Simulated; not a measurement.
# A self-consistent single point of a (001) slab of SiNi (cut from a parent of space group no. 62; 8 atoms in the cell) with the unnamed code

Method of the run: PBE, PAW files (plane waves; the unnamed code).

The input file:

Input for the unnamed code:
```yaml
crystal:
  lattice:
    - [3.321300, 0.000000, 0.000000]
    - [0.000000, 5.141540, 0.000000]
    - [0.000000, 0.000000, 16.652700]
  atoms:
    - { symbol: Si, position: [0.735367, 0.819436, 0.530387] }
    - { symbol: Si, position: [0.255418, 0.172884, 0.473952] }
    - { symbol: Si, position: [0.233500, 0.663379, 0.355561] }
    - { symbol: Si, position: [0.742586, 0.317825, 0.643006] }
    - { symbol: Ni, position: [0.272856, 0.509478, 0.560564] }
    - { symbol: Ni, position: [0.747154, 0.497189, 0.435855] }
    - { symbol: Ni, position: [0.741933, 1.006093, 0.394780] }
    - { symbol: Ni, position: [0.271186, 0.013716, 0.605902] }
kpoints:
  mp_grid: { grid: [10, 7, 1] }
hamiltonian:
  xc: pbe
  pseudopotentials: { paw: { folder: ./paw }, kind: paw }
scf:
  occupations: { method: cold, width: 0.272 }
output:
  forces: true
  eigenvalues: true
  stress: true
```

Output, abridged:

```
WARN basis.ecutwfc = 420 eV, the default
WARN dft: RAYON_NUM_THREADS=1 ignored (pool sized by the plan → 1); use --threads N
Pseudopotentials: kind: paw
Pseudopotential: Si, paw, valence charge 4
Pseudopotential: Ni, paw, valence charge 18
Crystal: 8 atoms, lattice volume = 284.371 Å³
Basis set: ecut = 420 eV, 5601 PW (Γ), exchange–correlation on 48×72×240 points (8 copies of the dense FFT grid, shifted against one another)
Bands: 53, of which v1, the nominal top of the filled ones, is band 44 counted from 1 (43 counted from 0)
Symmetry: 1 space group operations
Space group: P1 (ITA 1), of the structure as read, at distance tolerance 6.6e-5 Å
k-points: 36 of 70 (time reversal used)
Initial density: superposition of atomic densities (neutral atoms: chi_scale 0, normalization atom)
Initial wavefunctions: pseudopotential atomic-orbital guess
Eigensolver: davidson
Functional: x = pbe(κ = 0.804, μ = 0.2195149727645171), c = pbe(β = 0.06672455060314922)
SCF iter   1: F=—  HF=-25907.260938 eV  |F-HF|=—  |Δ(HF+E_count)|=         —  Δρ=9.75e-2  dr2=3.98e1  ethr=3.10e-3  ⟨swp⟩=10.1  Hψ=9407  notcnv=0
all-band conjugate gradients solve this SCF's bands
preconditioner: auto → LDOS
SCF iter   2: F=—  HF=-25909.735561 eV  |F-HF|=—  |Δ(HF+E_count)|=    2.47e0  S|Δr|=    0.00e0  Δρ=2.18e-1  dr2=1.11e2  ethr=3.10e-3  ⟨swp⟩=4.3  Hψ=5147  notcnv=0  defer=64  recentre
SCF iter   3: F=—  HF=-25903.328615 eV  |F-HF|=—  |Δ(HF+E_count)|=    6.41e0  S|Δr|=    0.00e0  Δρ=6.94e-2  dr2=1.43e1  ethr=3.10e-3  ⟨swp⟩=4.2  Hψ=5367  notcnv=0  defer=50
SCF iter   4: F=—  HF=-25901.688434 eV  |F-HF|=—  |Δ(HF+E_count)|=    1.64e0  S|Δr|=    0.00e0  Δρ=6.51e-3  dr2=1.99e-1  ethr=3.10e-3  ⟨swp⟩=2.5  Hψ=3180  notcnv=0  defer=62
SCF iter   5: F=—  HF=-25901.700005 eV  |F-HF|=—  |Δ(HF+E_count)|=   1.16e-2  S|Δr|=    0.00e0  Δρ=2.49e-3  dr2=1.71e-2  ethr=2.26e-4  ⟨swp⟩=2.0  Hψ=3088  notcnv=0  defer=62
SCF iter   6: F=—  HF=-25901.708394 eV  |F-HF|=—  |Δ(HF+E_count)|=   8.39e-3  S|Δr|=    0.00e0  Δρ=2.30e-3  dr2=1.11e-2  ethr=1.94e-5  ⟨swp⟩=2.0  Hψ=2804  notcnv=0  defer=62
SCF iter   7: F=—  HF=-25901.708643 eV  |F-HF|=—  |Δ(HF+E_count)|=   2.49e-4  S|Δr|=    0.00e0  Δρ=6.48e-4  dr2=1.72e-3  ethr=1.27e-5  ⟨swp⟩=2.1  Hψ=2549  notcnv=0  defer=62
SCF iter   8: F=—  HF=-25901.708579 eV  |F-HF|=—  |Δ(HF+E_count)|=   6.38e-5  S|Δr|=    0.00e0  Δρ=1.70e-4  dr2=1.04e-4  ethr=1.96e-6  ⟨swp⟩=2.0  Hψ=2759  notcnv=0  defer=62
SCF iter   9: F=—  HF=-25901.708663 eV  |F-HF|=—  |Δ(HF+E_count)|=   8.41e-5  S|Δr|=    0.00e0  Δρ=1.63e-4  dr2=7.09e-5  ethr=1.18e-7  ⟨swp⟩=2.2  Hψ=2873  notcnv=0  defer=62
SCF iter  10: F=—  HF=-25901.708705 eV  |F-HF|=—  |Δ(HF+E_count)|=   4.13e-5  S|Δr|=    0.00e0  Δρ=8.49e-5  dr2=1.72e-5  ethr=8.06e-8  ⟨swp⟩=2.0  Hψ=2560  notcnv=0  defer=62
SCF iter  11: F=—  HF=-25901.708708 eV  |F-HF|=—  |Δ(HF+E_count)|=   2.98e-6  S|Δr|=    0.00e0  Δρ=2.23e-5  dr2=1.38e-6  ethr=1.95e-8  ⟨swp⟩=1.7  Hψ=2058  notcnv=0  defer=62
SCF iter  12: F=—  HF=-25901.708708 eV  |F-HF|=—  |Δ(HF+E_count)|=   5.90e-7  S|Δr|=    0.00e0  Δρ=7.03e-6  dr2=1.21e-7  ethr=1.57e-9  ⟨swp⟩=2.1  Hψ=2811  notcnv=0  defer=62
SCF iter  13: F=—  HF=-25901.708709 eV  |F-HF|=—  |Δ(HF+E_count)|=   6.12e-7  S|Δr|=    0.00e0  Δρ=7.45e-6  dr2=1.06e-7  ethr=1.14e-10  ⟨swp⟩=17.5  Hψ=9895  notcnv=0
SCF iter  14: F=-25901.708709 eV  HF=-25901.708709 eV  |F-HF|=7.17e-9  |Δ(HF+E_count)|=   3.21e-8  S|Δr|=    0.00e0  Δρ=1.46e-6  dr2=1.02e-8  ethr=1.14e-10  ⟨swp⟩=5.3  Hψ=6513  notcnv=0
SCF 1 converged in 14 iterations: F = -25901.708709 eV  dr2 = 1.02e-8
SCF converged after 14 iterations
Stability not checked (fill_not_monotonic)
Free energy (F): -25901.708709 eV
Harris-Foulkes:  -25901.708709 eV  (|F-HF|=7.17e-9)
Internal energy: -25901.730918 eV  (E = F + TS)
E sigma→0 (E₀):  -25901.716112 eV
Entropy (-TS):   0.022209 eV (2.776 meV/atom)
Fermi energy:    1.943092 eV
--- Per-component energies (eV) ---
  E_band       = -2371.656296
  E_kinetic    = 1527.101261
  E_local      = -67728.136243  (includes V_loc(G=0)·N_el)
  E_nonlocal   = -383.879907
  E_hartree    = 33697.830420
  E_xc         = -676.761655
  E_vxc        = -772.539703  (∫ρ·V_xc dr)
  E_paw        = -8675.966226  (= ΣΔE_a)
  E_vpaw       = -2409.860115  (= ΣTr[D̂ρ^β])
  E_aug_tail   = 0.003843  (compensation charges beyond the density's cutoff)
  E_ewald      = 16338.077589
  E_smearing   = 0.022209  (= −TS)
  E_closure    = -0.000000  (closes the sum)
  Σ components = -25901.708709   (vs F -25901.708709, Δ=0.00e0)
--- Forces (eV/Å), atoms counted from 1 ---
  atom   1  Si     0.97097506    -0.11075281    -0.23484215
  atom   2  Si    -0.35320604     0.43178721    -0.47746519
  atom   3  Si     0.26354988     0.52573140     0.66868141
  atom   4  Si     0.44550856     0.03767748    -0.61117527
  atom   5  Ni    -0.70574518    -0.25884697     0.67681236
  atom   6  Ni    -0.04347581     0.07160634    -0.27789228
  atom   7  Ni     0.19972216    -1.01139284     0.44403787
  atom   8  Ni    -0.77733672     0.31419290    -0.18809327
  max |Σ_I F_I| component: 6.35e-5 eV/Å
--- Stress (GPa, compression-positive) ---
       -1.993644       0.039500      -0.740647
        0.039500      -2.144807       0.321441
       -0.740647       0.321441      -1.749142
  P = ⅓ Tr σ = -1.9625 GPa (-19.625 kbar)
  The stress holds the Pulay correction. Without it, at fixed plane waves, as pw.x and ABINIT print it: P = -1.9768 GPa
--- Band table (eV; the first three rows and the last of 36) ---
  k-point 0: bands = ["-101.4948", "-101.4459", "-101.4188", "-101.3044", "-62.0088", "-61.9649", "-61.9263", "-61.8701", "-61.8585", "-61.8370", "-61.8108", "-61.7985", "-61.7700", "-61.7600", "-61.7598", "-61.5750", "-9.9268", "-7.3324", [...]
  k-point 1: bands = ["-101.4948", "-101.4459", "-101.4188", "-101.3044", "-62.0083", "-61.9648", "-61.9265", "-61.8697", "-61.8582", "-61.8365", "-61.8116", "-61.7984", "-61.7703", "-61.7602", "-61.7597", "-61.5753", "-9.8296", "-7.2509", [...]
  k-point 2: bands = ["-101.4948", "-101.4460", "-101.4188", "-101.3045", "-62.0072", "-61.9648", "-61.9271", "-61.8689", "-61.8576", "-61.8352", "-61.8137", "-61.7984", "-61.7709", "-61.7606", "-61.7596", "-61.5758", "-9.5544", "-7.2061", [...]
  k-point 35: bands = ["-101.4946", "-101.4457", "-101.4188", "-101.3043", "-62.0060", "-61.9683", "-61.9275", "-61.8689", "-61.8634", "-61.8371", "-61.8167", "-61.7867", "-61.7785", "-61.7629", "-61.7602", "-61.5759", "-6.5935", "-6.3333", [...]
```

The run converged in 14 iterations.

The starting cell comes from a database of computed structures (which also holds hypothetical and non-ambient phases and stackings), without a prior relaxation at this level. The slab is cut from that crystal, and its faces are unrelaxed. Its atoms were displaced at random. Spin polarisation is off. Forces in this geometry exceed 1 eV/Å.

Cost on one core of a shared machine: roughly 30 s.
